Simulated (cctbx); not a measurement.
# What resolution and counting buy: Sr2FePO6

Space group C2/m (no. 12), a = 9.4640 Å, b = 5.6250 Å, c = 5.7350 Å, α = 90.00°, β = 126.45°, γ = 90.00°.

| atom | mult. | x | y | z | Ueq (Å²) |
| --- | --- | --- | --- | --- | --- |
| Sr1 | 4 | 0.7455 | 0 | 0.2481 | 0.0206 |
| Fe1 | 2 | 0 | 0 | 0 | 0.0271 |
| P1 | 2 | 1/2 | 0 | 1/2 | 0.0440 |
| O1 | 8 | 0.5331 | 0.7521 | 0.2928 | 0.0252 |
| O2 | 4 | 0.2559 | 0 | 0.2041 | 0.0360 |

The model is made up (kin elements in a known structure type, no relaxation), so it says nothing on whether the phase exists.

Five simulated data sets (cctbx; Mo Kα, λ = 0.71073 Å; 4 % proportional error) differ in resolution or exposure (noise floor 4 counts in the first three, 8 in the last two). Each is refined with the right model, isotropic at 1.1 Å and anisotropic otherwise. How do the figures of merit and the uncertainties move?

| d min (Å) | top counts | ⟨I/σ⟩ (unmerged, absences included) | unique | param. (scale apart) | Rint | R1 | GooF | largest s.u. xyz (fractional) | s.u. U of O1 (Å²) | largest error (Å) |
| --- | --- | --- | --- | --- | --- | --- | --- | --- | --- | --- |
| 1.1 | 40000 | 8.1 | 97 | 12 | 0.027 | 0.0412 | 3.75 | 0.00362 | 0.0037 | 0.0268 |
| 0.84 | 40000 | 8.1 | 219 | 29 | 0.022 | 0.0125 | 0.94 | 0.00057 | 0.0008 | 0.0033 |
| 0.6 | 40000 | 6.2 | 590 | 29 | 0.025 | 0.0179 | 0.91 | 0.00049 | 0.0005 | 0.0030 |
| 0.75 | 300 | 0.7 | 305 | 29 | 0.276 | 0.0899 | 0.97 | 0.01221 | 0.0147 | 0.0534 |
| 0.75 | 3000 | 2.9 | 305 | 29 | 0.057 | 0.0368 | 0.96 | 0.00229 | 0.0037 | 0.0102 |

GooF reaches 3.75 where the model lacks something that the data hold (anisotropy at the isotropic level, for one). The s.u. of U for O1 goes 0.0037, 0.0008, 0.0005 Å² with resolution and 0.0147, 0.0037 Å² with exposure.

The 1.1 Å row also differs in its displacement model, so it isn't a clean test of resolution.

Hardware for the 0.6 Å refinement: 0.46 s on 1 thread of Arm Neoverse V2 (shared host), peak memory 0.09 GiB.
